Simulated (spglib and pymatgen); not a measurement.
```
CELL_PARAMETERS angstrom
      2.13179     1.23079     7.09795
     -2.13179     1.23079     7.09795
      0.00000    -2.46158     7.09795
ATOMIC_POSITIONS crystal
  Yb 0.00000 0.00000 0.00000
  Tl 0.50000 0.50000 0.50000
  Se 0.74366 0.74366 0.74366
  Se 0.25634 0.25634 0.25634
```

Give it as an XYZ file.


```xyz
4
Lattice="2.1318 1.2308 7.0980 -2.1318 1.2308 7.0980 0.0000 -2.4616 7.0980" Properties=species:S:1:pos:R:3 pbc="T T T"
Yb     2.1318     1.2308     7.0980
Tl     0.0000     0.0000    10.6469
Se     0.0000     0.0000    15.8353
Se     0.0000     0.0000     5.4585
```

The structure is the DFT-relaxed one (GGA, GGA+U or r2SCAN) of Materials Project entry mp-570118. Analysis: spglib and pymatgen, 0.01 Å.
